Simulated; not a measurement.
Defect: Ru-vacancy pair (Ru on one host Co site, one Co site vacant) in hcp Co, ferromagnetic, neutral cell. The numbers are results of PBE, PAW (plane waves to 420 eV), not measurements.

Input file:

Input for a build of the program from before 0.2:
```yaml
crystal:
  lattice:
    - [7.47875006, 0.0, 0.0]
    - [-3.73937503, 6.47678754, 0.0]
    - [0.0, 0.0, 8.0652288]
  atoms:
    - { symbol: Ru, position: [0.0966911, 0.2139917, 0.1452578] }
    - { symbol: Co, position: [0.1067106, 0.2173174, 0.6226947], spin: 1.7 }
    - { symbol: Co, position: [0.1103881, 0.5590818, 0.1255394], spin: 1.7 }
    - { symbol: Co, position: [0.1095569, 0.5542741, 0.6277238], spin: 1.7 }
    - { symbol: Co, position: [0.110624, 0.8850071, 0.12568], spin: 1.7 }
    - { symbol: Co, position: [0.1090111, 0.8886053, 0.6276316], spin: 1.7 }
    - { symbol: Co, position: [0.4451771, 0.2214084, 0.1246813], spin: 1.7 }
    - { symbol: Co, position: [0.4458775, 0.22364, 0.6282537], spin: 1.7 }
    - { symbol: Co, position: [0.4446782, 0.5573058, 0.1246801], spin: 1.7 }
    - { symbol: Co, position: [0.4455746, 0.5552626, 0.6284174], spin: 1.7 }
    - { symbol: Co, position: [0.4434295, 0.888243, 0.1269776], spin: 1.7 }
    - { symbol: Co, position: [0.4441524, 0.8887205, 0.6245285], spin: 1.7 }
    - { symbol: Co, position: [0.7668139, 0.218717, 0.1302375], spin: 1.7 }
    - { symbol: Co, position: [0.7832386, 0.2129752, 0.6267599], spin: 1.7 }
    - { symbol: Co, position: [0.7764512, 0.5553593, 0.1255869], spin: 1.7 }
    - { symbol: Co, position: [0.7779449, 0.5555824, 0.6247298], spin: 1.7 }
    - { symbol: Co, position: [0.7832275, 0.8919774, 0.1281624], spin: 1.7 }
    - { symbol: Co, position: [0.7729342, 0.8921421, 0.6227495], spin: 1.7 }
    - { symbol: Co, position: [0.2214269, 0.1110668, 0.3844561], spin: 1.7 }
    - { symbol: Co, position: [0.2190852, 0.1122316, 0.8758912], spin: 1.7 }
    - { symbol: Co, position: [0.2210136, 0.4442147, 0.3906863], spin: 1.7 }
    - { symbol: Co, position: [0.2186604, 0.4396842, 0.8758603], spin: 1.7 }
    - { symbol: Co, position: [0.2209997, 0.7775722, 0.377017], spin: 1.7 }
    - { symbol: Co, position: [0.2214494, 0.7775731, 0.8764245], spin: 1.7 }
    - { symbol: Co, position: [0.5599885, 0.1073037, 0.3849888], spin: 1.7 }
    - { symbol: Co, position: [0.5549765, 0.1106405, 0.8739781], spin: 1.7 }
    - { symbol: Co, position: [0.5559612, 0.4444668, 0.3747922], spin: 1.7 }
    - { symbol: Co, position: [0.5554771, 0.4445929, 0.8775842], spin: 1.7 }
    - { symbol: Co, position: [0.5516164, 0.782449, 0.3789235], spin: 1.7 }
    - { symbol: Co, position: [0.5546089, 0.7773828, 0.8740984], spin: 1.7 }
    - { symbol: Co, position: [0.8843095, 0.1086465, 0.8713451], spin: 1.7 }
    - { symbol: Co, position: [0.8869654, 0.4449131, 0.3781608], spin: 1.7 }
    - { symbol: Co, position: [0.8858255, 0.4415135, 0.8761871], spin: 1.7 }
    - { symbol: Co, position: [0.8842057, 0.7834546, 0.3783213], spin: 1.7 }
    - { symbol: Co, position: [0.885625, 0.7780693, 0.8762026], spin: 1.7 }
  symmetry: { detect: false }
basis:
  ecutwfc: 420
  ecutrho_ratio: 4
  xc_grid: 2
kpoints:
  mp_grid: { grid: [2, 2, 2], shift: [0.0, 0.0, 0.5] }
hamiltonian:
  xc: pbe
  dispersion: none
  pseudopotentials: { kind: paw }
magnetization:
  spin_polarized: true
scf:
  occupations: { method: fermi_dirac, width: 0.1 }
  n_bands: 374
  lower_state_search: "off"
relax:
  f_tol: 0.025
  max_steps: 70
  adjacent_minimum: "off"
  escape_saddle: false
output:
  forces: true
```

Output (shortened: later set-up and iteration lines, positions, band rows cut):

```
WARN scf.n_bands = 374 hosts the net moment |M| = 57.8000 μB (N_el = 594) but caps the reachable moment at 2·n_bands − N_el = 154.0000 μB, below the 392 bands …
Relaxation: its limit of steps is 70 (relax.max_steps)
WARN dft: RAYON_NUM_THREADS=8 ignored (pool sized by the plan → 8); use --threads N
Pseudopotentials: kind: paw
Pseudopotential: Ru, paw, valence charge 16
Pseudopotential: Co, paw, valence charge 17
Functional definition: PBE
Crystal: 35 atoms, lattice volume = 390.666 Å³
Basis set: ecut = 420 eV, 7707 PW (Γ), exchange–correlation on 100×100×108 points (8 copies of the dense FFT grid, shifted against one another)
Bands: 374, of which v1, the nominal top of the filled ones, is band 297 counted from 1 (296 counted from 0)
Symmetry: 1 space group operations
k-points: 4 of 8 (time reversal used)
Initial density: superposition of atomic densities (chi_scale 0.1, normalization cell)
Starting moments: Σ|m| = 57.8 μB on 34 of 35 sites
Initial wavefunctions: pseudopotential atomic-orbital guess
Eigensolver: davidson
Functional: x = pbe(κ = 0.804, μ = 0.2195149727645171), c = pbe(β = 0.06672455060314922)
SCF iter   1: F=—  HF=-180171.648610 eV  |F-HF|=—  |Δ(HF+E_count)|=         —  Δρ=5.54e-2 (↑5.54e-2 ↓5.39e-2)  dr2=1.12e2  dr2_m=2.05e0  M=48.762 μB ∫|m|=51.385 μB  β_m=0.30  ethr=3.10e-3  ⟨swp⟩=4.0  Hψ=8319  notcnv=0  defer=124
all-band conjugate gradients solve this SCF's bands
preconditioner: auto → Kerker (q_TF=auto, 2.926 Å⁻¹)
spin=Collinear: Kerker preconditioning applied to the charge; magnetization (m = ρ↑ − ρ↓) channel mixes plain (no charge-response kernel on spin).
SCF iter   2: F=—  HF=-180165.451649 eV  |F-HF|=—  |Δ(HF+E_count)|=    6.20e0  Δρ=4.73e-2 (↑1.77e-2 ↓4.73e-2)  dr2=5.73e0  dr2_m=2.60e0  M=53.048 μB ∫|m|=54.993 μB  β_m=1.00  ethr=3.10e-3  ⟨swp⟩=2.0  Hψ=5954  notcnv=0  defer=246
SCF iter   3: F=—  HF=-180165.404353 eV  |F-HF|=—  |Δ(HF+E_count)|=   4.73e-2  Δρ=3.77e-2 (↑8.95e-3 ↓3.77e-2)  dr2=9.02e0  dr2_m=9.68e-1  M=53.078 μB ∫|m|=56.917 μB  β_m=0.30  ethr=9.65e-4  ⟨swp⟩=2.5  Hψ=5346  notcnv=0  defer=246
SCF iter   4: F=—  HF=-180165.850958 eV  |F-HF|=—  |Δ(HF+E_count)|=   4.47e-1  Δρ=2.34e-2 (↑1.23e-2 ↓2.34e-2)  dr2=3.50e0  dr2_m=3.77e-1  M=53.660 μB ∫|m|=57.714 μB  β_m=0.30  ethr=9.65e-4  ⟨swp⟩=2.0  Hψ=3320  notcnv=0  defer=246
SCF iter   5: F=—  HF=-180165.975908 eV  |F-HF|=—  |Δ(HF+E_count)|=   1.25e-1  Δρ=1.32e-2 (↑1.10e-2 ↓1.32e-2)  dr2=9.22e-1  dr2_m=3.85e-1  M=54.286 μB ∫|m|=58.508 μB  β_m=0.30  ethr=5.90e-4  ⟨swp⟩=2.0  Hψ=2970  notcnv=0  defer=246
SCF iter   6: F=—  HF=-180166.160648 eV  |F-HF|=—  |Δ(HF+E_count)|=   1.85e-1  Δρ=1.59e-2 (↑1.07e-2 ↓1.59e-2)  dr2=1.86e0  dr2_m=3.37e-1  M=54.510 μB ∫|m|=58.915 μB  β_m=0.30  ethr=1.55e-4  ⟨swp⟩=2.2  Hψ=3845  notcnv=0  defer=246
SCF iter   7: F=—  HF=-180166.221128 eV  |F-HF|=—  |Δ(HF+E_count)|=   6.05e-2  Δρ=9.31e-3 (↑9.31e-3 ↓5.98e-3)  dr2=5.14e-1  dr2_m=1.34e-1  M=54.342 μB ∫|m|=58.946 μB  β_m=0.30  ethr=1.55e-4  ⟨swp⟩=2.0  Hψ=5220  notcnv=0  defer=246
SCF iter   8: F=—  HF=-180166.256570 eV  |F-HF|=—  |Δ(HF+E_count)|=   3.54e-2  Δρ=8.56e-3 (↑8.56e-3 ↓6.14e-3)  dr2=1.23e-1  dr2_m=1.67e-1  M=54.864 μB ∫|m|=59.542 μB  β_m=1.00  ethr=8.65e-5  ⟨swp⟩=1.2  Hψ=3030  notcnv=0  defer=241
SCF iter   9: F=—  HF=-180166.227697 eV  |F-HF|=—  |Δ(HF+E_count)|=   2.89e-2  Δρ=4.89e-3 (↑4.89e-3 ↓4.11e-3)  dr2=1.96e-1  dr2_m=5.33e-2  M=55.502 μB ∫|m|=60.379 μB  β_m=1.00  ethr=2.08e-5  ⟨swp⟩=2.0  Hψ=5062  notcnv=0  defer=241
SCF iter  10: F=—  HF=-180166.244342 eV  |F-HF|=—  |Δ(HF+E_count)|=   1.66e-2  Δρ=3.79e-3 (↑2.10e-3 ↓3.79e-3)  dr2=9.87e-2  dr2_m=8.32e-3  M=55.643 μB ∫|m|=60.644 μB  β_m=0.30  ethr=2.08e-5  ⟨swp⟩=2.1  Hψ=4857  notcnv=0  defer=241
SCF iter  11: F=—  HF=-180166.284981 eV  |F-HF|=—  |Δ(HF+E_count)|=   4.06e-2  Δρ=2.49e-3 (↑1.77e-3 ↓2.49e-3)  dr2=4.69e-2  dr2_m=8.51e-3  M=55.743 μB ∫|m|=60.788 μB  β_m=0.30  ethr=1.66e-5  ⟨swp⟩=2.0  Hψ=3599  notcnv=0  defer=241
SCF iter  12: F=—  HF=-180166.308478 eV  |F-HF|=—  |Δ(HF+E_count)|=   2.35e-2  Δρ=2.12e-3 (↑1.41e-3 ↓2.12e-3)  dr2=1.56e-2  dr2_m=8.74e-3  M=55.821 μB ∫|m|=60.913 μB  β_m=0.30  ethr=7.90e-6  ⟨swp⟩=1.0  Hψ=2751  notcnv=0  defer=241
SCF iter  13: F=—  HF=-180166.326779 eV  |F-HF|=—  |Δ(HF+E_count)|=   1.83e-2  Δρ=2.24e-3 (↑1.54e-3 ↓2.24e-3)  dr2=6.47e-2  dr2_m=3.48e-3  M=55.684 μB ∫|m|=60.840 μB  β_m=0.30  ethr=2.62e-6  ⟨swp⟩=2.0  Hψ=5039  notcnv=0  defer=241
SCF iter  14: F=—  HF=-180166.331049 eV  |F-HF|=—  |Δ(HF+E_count)|=   4.27e-3  Δρ=1.83e-3 (↑1.38e-3 ↓1.83e-3)  dr2=2.43e-2  dr2_m=5.70e-3  M=55.800 μB ∫|m|=60.977 μB  β_m=0.30  ethr=2.62e-6  ⟨swp⟩=1.5  Hψ=2767  notcnv=0  defer=241
SCF iter  15: F=—  HF=-180166.333948 eV  |F-HF|=—  |Δ(HF+E_count)|=   2.90e-3  Δρ=1.62e-3 (↑1.53e-3 ↓1.62e-3)  dr2=2.54e-3  dr2_m=8.26e-3  M=55.938 μB ∫|m|=61.128 μB  β_m=0.30  ethr=2.62e-6  ⟨swp⟩=1.5  Hψ=2771  notcnv=0  defer=241
SCF iter  16: F=—  HF=-180166.337340 eV  |F-HF|=—  |Δ(HF+E_count)|=   3.39e-3  Δρ=1.99e-3 (↑1.99e-3 ↓1.77e-3)  dr2=1.54e-2  dr2_m=1.11e-2  M=56.090 μB ∫|m|=61.289 μB  β_m=1.00  ethr=4.27e-7  ⟨swp⟩=2.0  Hψ=4887  notcnv=0  defer=241
SCF iter  17: F=—  HF=-180166.336570 eV  |F-HF|=—  |Δ(HF+E_count)|=   7.70e-4  Δρ=5.97e-4 (↑5.97e-4 ↓4.32e-4)  dr2=1.26e-3  dr2_m=7.70e-4  M=56.127 μB ∫|m|=61.366 μB  β_m=0.30  ethr=4.27e-7  ⟨swp⟩=2.0  Hψ=5000  notcnv=0  defer=241
Mixer restart at iter 17: flushing history
spin-set hold released at iteration 17 (site moments' squared step at or under half its running peak, from the soft ceiling on)
SCF iter  18: F=—  HF=-180166.338860 eV  |F-HF|=—  |Δ(HF+E_count)|=   2.29e-3  Δρ=5.72e-4 (↑5.72e-4 ↓5.14e-4)  dr2=5.89e-4  dr2_m=8.65e-4  M=56.148 μB ∫|m|=61.401 μB  β_m=0.65  ethr=2.12e-7  ⟨swp⟩=2.1  Hψ=4348  notcnv=0  defer=241
SCF iter  19: F=—  HF=-180166.342730 eV  |F-HF|=—  |Δ(HF+E_count)|=   3.87e-3  Δρ=2.48e-3 (↑9.92e-4 ↓2.48e-3)  dr2=3.50e-2  dr2_m=4.36e-3  M=56.247 μB ∫|m|=61.522 μB  β_m=0.20  ethr=9.92e-8  ⟨swp⟩=2.0  Hψ=5261  notcnv=0  defer=241  recentre
SCF iter  20: F=—  HF=-180166.340782 eV  |F-HF|=—  |Δ(HF+E_count)|=   1.95e-3  Δρ=6.47e-4 (↑6.38e-4 ↓6.47e-4)  dr2=1.91e-3  dr2_m=1.19e-3  M=56.220 μB ∫|m|=61.489 μB  β_m=0.33  ethr=9.92e-8  ⟨swp⟩=2.0  Hψ=5257  notcnv=0  defer=241
SCF iter  21: F=—  HF=-180166.342337 eV  |F-HF|=—  |Δ(HF+E_count)|=   1.56e-3  Δρ=6.24e-4 (↑5.11e-4 ↓6.24e-4)  dr2=1.93e-3  dr2_m=7.15e-4  M=56.321 μB ∫|m|=61.631 μB  β_m=0.43  ethr=9.92e-8  ⟨swp⟩=2.0  Hψ=5274  notcnv=0  defer=241
SCF iter  22: F=—  HF=-180166.342493 eV  |F-HF|=—  |Δ(HF+E_count)|=   1.55e-4  Δρ=9.14e-4 (↑3.06e-4 ↓9.14e-4)  dr2=5.15e-3  dr2_m=5.82e-4  M=56.346 μB ∫|m|=61.668 μB  β_m=0.38  ethr=9.92e-8  ⟨swp⟩=2.0  Hψ=4464  notcnv=0  defer=241
SCF iter  23: F=—  HF=-180166.342486 eV  |F-HF|=—  |Δ(HF+E_count)|=   6.14e-6  Δρ=4.42e-4 (↑1.37e-4 ↓4.42e-4)  dr2=1.05e-3  dr2_m=1.62e-4  M=56.360 μB ∫|m|=61.682 μB  β_m=0.47  ethr=9.92e-8  ⟨swp⟩=1.2  Hψ=2756  notcnv=0  defer=241
SCF iter  24: F=—  HF=-180166.342498 eV  |F-HF|=—  |Δ(HF+E_count)|=   1.16e-5  Δρ=1.68e-4 (↑1.06e-4 ↓1.68e-4)  dr2=1.54e-4  dr2_m=2.92e-5  M=56.369 μB ∫|m|=61.691 μB  β_m=0.53  ethr=9.92e-8  ⟨swp⟩=1.0  Hψ=2751  notcnv=0  defer=241
SCF iter  25: F=—  HF=-180166.342503 eV  |F-HF|=—  |Δ(HF+E_count)|=   4.80e-6  Δρ=8.67e-5 (↑4.00e-5 ↓8.67e-5)  dr2=2.57e-5  dr2_m=1.10e-5  M=56.372 μB ∫|m|=61.694 μB  β_m=0.63  ethr=2.59e-8  ⟨swp⟩=1.0  Hψ=2751  notcnv=0  defer=241
SCF iter  26: F=—  HF=-180166.342513 eV  |F-HF|=—  |Δ(HF+E_count)|=   9.92e-6  Δρ=1.86e-4 (↑7.95e-5 ↓1.86e-4)  dr2=2.48e-4  dr2_m=1.35e-5  M=56.377 μB ∫|m|=61.699 μB  β_m=0.43  ethr=2.63e-9  ⟨swp⟩=3.0  Hψ=7641  notcnv=0  recentre
SCF iter  27: F=—  HF=-180166.342505 eV  |F-HF|=—  |Δ(HF+E_count)|=   7.78e-6  Δρ=8.46e-5 (↑3.13e-5 ↓8.46e-5)  dr2=3.32e-5  dr2_m=6.70e-6  M=56.375 μB ∫|m|=61.697 μB  β_m=0.39  ethr=4.33e-9  ⟨swp⟩=2.0  Hψ=4904  notcnv=0  defer=241
SCF iter  28: F=-180166.342492 eV  HF=-180166.342505 eV  |F-HF|=1.27e-5  |Δ(HF+E_count)|=   5.76e-8  Δρ=5.14e-5 (↑1.85e-5 ↓5.14e-5)  dr2=1.38e-5  dr2_m=2.36e-6  M=56.377 μB ∫|m|=61.699 μB  ethr=2.63e-9  ⟨swp⟩=2.0  Hψ=7444  notcnv=0
SCF 1 converged in 28 iterations: F = -180166.342492 eV  dr2 = 1.38e-5
relax step   1: F+E_penalty+E_count = -180166.34249234 eV  Δ(F+E_penalty+E_count) = +0.000e0 eV  max|allowed force component| = 8.107e-1 eV/Å  Δτ_max = 0.0000 Å  (28 SCF iters, dr2 threshold 1.56e-5 eV, accepted)
density extrapolation: transplant  |δρ|_rms = 6.404e-2 e/Å³  SAD shift = 8.008e-2 e/Å³
Starting moments: Σ|m| = 57.8 μB on 34 of 35 sites; this step starts from the density that it was given
spin=Collinear: Kerker preconditioning applied to the charge; magnetization (m = ρ↑ − ρ↓) channel mixes plain (no charge-response kernel on spin).
SCF 2 converged in 10 iterations: F = -180166.469243 eV  dr2 = 2.90e-5
relax step   2: F+E_penalty+E_count = -180166.46924324 eV  Δ(F+E_penalty+E_count) = -1.268e-1 eV  max|allowed force component| = 5.152e-1 eV/Å  Δτ_max = 0.0306 Å  (10 SCF iters, dr2 threshold 4.11e-5 eV, accepted)
density extrapolation: transplant  |δρ|_rms = 6.400e-2 e/Å³  SAD shift = 1.751e-1 e/Å³
spin=Collinear: Kerker preconditioning applied to the charge; magnetization (m = ρ↑ − ρ↓) channel mixes plain (no charge-response kernel on spin).
SCF 3 converged in 14 iterations: F = -180166.568242 eV  dr2 = 8.96e-6
relax step   3: F+E_penalty+E_count = -180166.56824241 eV  Δ(F+E_penalty+E_count) = -9.900e-2 eV  max|allowed force component| = 6.153e-2 eV/Å  Δτ_max = 0.0632 Å  (14 SCF iters, dr2 threshold 1.66e-5 eV, accepted)
density extrapolation: transplant  |δρ|_rms = 6.377e-2 e/Å³  SAD shift = 2.648e-2 e/Å³
spin=Collinear: Kerker preconditioning applied to the charge; magnetization (m = ρ↑ − ρ↓) channel mixes plain (no charge-response kernel on spin).
SCF 4 converged in 15 iterations: F = -180166.569652 eV  dr2 = 5.71e-8
relax step   4: F+E_penalty+E_count = -180166.56965179 eV  Δ(F+E_penalty+E_count) = -1.409e-3 eV  max|allowed force component| = 7.918e-3 eV/Å  Δτ_max = 0.0083 Å  (15 SCF iters, accepted)
SCF converged after 15 iterations
Magnetization: 56.2780 μB (325.1390 up, 268.8610 down)
Absolute magnetization: 61.6324 μB (∫|ρ↑−ρ↓|, with the PAW one-centre terms)
Spin contamination: 0.9174 ħ² per cell (⟨S²⟩ above its minimum at these occupations)
Per-site moments (μB) at R_I (Å): [(0.7053054067653924, 1.0201938371302357), (1.7682301671871883, 1.0085303110243502), (1.6704876521523724, 1.0054455663916837), (1.68550097552573, 1.0111470623666083), (1.6704746284062626, 1.0054455663916837), (1.685445737639046, 1.0111837077697787), (1.687101131313836, 1.0082628771779605), (1.6847372555301845, 1.0078825756196539), (1.6871917739856503, 1.0083544711845138), (1.684623334526452, 1.0080695454420192), (1.6917079582388697, 1.0178967639687018), (1.6867813153762405, 1.017480248065185), (1.7065732311495891, 1.0038467551852381), (1.757214277673915, 1.0052083549214297), (1.711818124469331, 1.0187865210187186), (1.6987196962617692, 1.020481753693276), (1.7059831952868503, 1.0043940451836624), (1.7572368799156184, 1.005698105979823), (1.6358169358955794, 1.0078825756196539), (1.6667141134956687, 1.0184464499123114), (1.6357546131502172, 1.0080695454420192), (1.66674003809053, 1.0185042260370227), (1.7170606680338192, 1.017480248065185), (1.7269331390409277, 1.0189158944970798), (1.7706103219802216, 1.0038467551852381), (1.7256049433911735, 1.0152653651666343), (1.7201321706921309, 1.0194182511068481), (1.7063432205526137, 1.0174837750743235), (1.7700462791871936, 1.0043940451836624), (1.7256539468151062, 1.0151567698587813), (1.5904859521944936, 1.0176419150503533), (1.7737720230723473, 1.0098396227263708), (1.7304264998000825, 1.0221278959346256), (1.7742905235743864, 1.0092655922713585), (1.7302909367548656, 1.0219474640501462)]
Free energy (F): -180166.569652 eV
Harris-Foulkes:  -180166.569652 eV  (|F-HF|=4.31e-8)
Internal energy: -180165.440147 eV  (E = F + TS)
E sigma→0 (E₀):  -180166.004899 eV
Entropy (-TS):   -1.129505 eV (-32.272 meV/atom)
Fermi energy:    18.350696 eV
--- Per-component energies (eV) ---
  E_band       = -8606.322782
  E_kinetic    = 15935.428323
  E_local      = -100620.531006  (includes V_loc(G=0)·N_el)
  E_nonlocal   = 15789.028126
  E_hartree    = 42169.608080
  E_xc         = -5594.058171
  E_vxc        = -7211.880716  (∫ρ·V_xc dr)
  E_paw        = -54979.603329  (= ΣΔE_a)
  E_vpaw       = -16837.576137  (= ΣTr[D̂ρ^β])
  E_aug_tail   = 0.002565  (compensation charges beyond the density's cutoff)
  E_ewald      = -92865.314735
  E_smearing   = -1.129505  (= −TS)
  E_closure    = -0.000000  (closes the sum)
  Σ components = -180166.569652   (vs F -180166.569652, Δ=0.00e0)
  [band-id]    e_kinetic+e_local+e_nonlocal+2·e_hartree+e_vxc+e_vpaw+e_augmentation_tail = -8606.312685   (vs E_band -8606.322782, Δ=1.01e-2)
--- Forces (eV/Å), atoms counted from 1 ---
  atom   1  Ru    -0.00550251    -0.00487851    -0.00224950
  atom   2  Co     0.00030390     0.00279958    -0.00269384
  atom   3  Co     0.00134356    -0.00033619     0.00424966
  atom   4  Co     0.00016418     0.00057240     0.00504172
  atom   5  Co    -0.00170841     0.00501848     0.00530454
  atom   6  Co     0.00002957     0.00042035     0.00409802
  atom   7  Co     0.00628703     0.00021335     0.00336645
  atom   8  Co     0.00221152    -0.00054157     0.00464223
  atom   9  Co    -0.00244567    -0.00120419     0.00615979
  atom  10  Co     0.00155142     0.00103583     0.00722216
  atom  11  Co    -0.00086710     0.00190895     0.00178917
  atom  12  Co    -0.00183468    -0.00275620    -0.00028258
  atom  13  Co     0.00241544     0.00019630    -0.00252939
  atom  14  Co    -0.00259115     0.00137322     0.00052292
  atom  15  Co     0.00052388    -0.00157581     0.00673161
  atom  16  Co    -0.00138408     0.00014807     0.00576399
  atom  17  Co    -0.00002413    -0.00423337    -0.00178875
  atom  18  Co     0.00308830    -0.00095996     0.00159452
  atom  19  Co     0.00046132     0.00152130    -0.00459933
  atom  20  Co    -0.00097295     0.00176011    -0.00238639
  atom  21  Co    -0.00127922     0.00791781    -0.00519455
  atom  22  Co     0.00111027    -0.00063804    -0.00367545
  atom  23  Co    -0.00007974    -0.00129748     0.00082585
  atom  24  Co    -0.00133010    -0.00175819    -0.00394836
  atom  25  Co    -0.00327421    -0.00013582    -0.00535527
  atom  26  Co    -0.00152473    -0.00077808    -0.00348397
  atom  27  Co    -0.00195055     0.00037363    -0.00477502
  atom  28  Co    -0.00249406    -0.00022456    -0.00621848
  atom  29  Co     0.00390574     0.00216078    -0.00019930
  atom  30  Co     0.00176756     0.00109302    -0.00067901
  atom  31  Co    -0.00183373     0.00064995     0.00033519
  atom  32  Co     0.00566177    -0.00456160    -0.00435824
  atom  33  Co     0.00075381     0.00131363    -0.00126813
  atom  34  Co     0.00123133    -0.00389372    -0.00099003
  atom  35  Co    -0.00171643    -0.00072447    -0.00094346
  max |Σ_I F_I| component: 2.88e-5 eV/Å
--- Band table ---
  band table: none
--- Relaxed structure (4 steps of the walk, 4 accepted, 0 SCFs on fresh bases) ---
  F+E_penalty+E_count = -180166.56965179 eV   max|allowed force component| = 7.918e-3 eV/Å
```
